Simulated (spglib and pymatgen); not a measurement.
Simulated powder pattern, Fe Kα, λ = 1.93735 Å (kinematic, ideal powder, no thermal factors, no anomalous dispersion; the 14 strongest lines at most, above 1 %, up to 2θ = 90°):

| 2θ (°) | I/Imax (%) |
|---|---|
| 23.59 | 24 |
| 39.47 | 96 |
| 42.45 | 100 |
| 44.68 | 7.8 |
| 49.89 | 33 |
| 53.55 | 46 |
| 61.12 | 11 |
| 63.32 | 15 |
| 64.81 | 25 |
| 72.10 | 13 |
| 72.24 | 8.0 |
| 75.66 | 18 |
| 76.21 | 16 |
| 88.49 | 16 |

Task: Which structure gives this pattern?
(A) La(BOs)2, Fddd, origin choice 1 (No. 70), a = 6.5842 Å, b = 9.1871 Å, c = 10.1938 Å, α = β = γ = 90.00°
(B) Nd(BOs)2, Fddd, origin choice 1 (No. 70), a = 6.6127 Å, b = 9.1136 Å, c = 10.0333 Å, α = β = γ = 90.00°
(C) Gd(BOs)2, Fddd, origin choice 1 (No. 70), a = 6.6816 Å, b = 8.9654 Å, c = 9.8461 Å, α = β = γ = 90.00°
(D) La2Os2I, P6₃/mmc (No. 194), a = b = 4.3281 Å, c = 18.0751 Å, α = β = 90.00°, γ = 120.00°

Result: A, La(BOs)2, Fddd, origin choice 1 (No. 70), a = 6.5842 Å, b = 9.1871 Å, c = 10.1938 Å, α = β = γ = 90.00°

Other candidates: Nd(BOs)2, DFT-relaxed, Materials Project mp-1080515; Gd(BOs)2, DFT-relaxed, Materials Project mp-1079837; La2Os2I, DFT-relaxed, Materials Project mp-1205536.

Structure: Materials Project mp-1095136, relaxed with DFT. (spglib and pymatgen; tolerance 0.01 Å.)
